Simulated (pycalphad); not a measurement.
Computed with pycalphad from the COST 507 light-alloy database (1999), at 1 atm. The data set is of 1999 and partly superseded.

**Question.** How does the equilibrium phase assembly of Al-0.9Sn (at.%) change on cooling from 827 °C to 107 °C?

**Answer.** 
```json
[
 {"T (°C)": "654.6", "phases above": "LIQUID", "phases below": "FCC_A1 + LIQUID"},
 {"T (°C)": "229.2", "phases above": "FCC_A1 + LIQUID", "phases below": "BCT_A5 + FCC_A1"}
]
```
Changes were sought between steps of 40 K, so a narrower field can be missed.

FCC_A1 is fcc; BCT_A5 is bct (Sn).
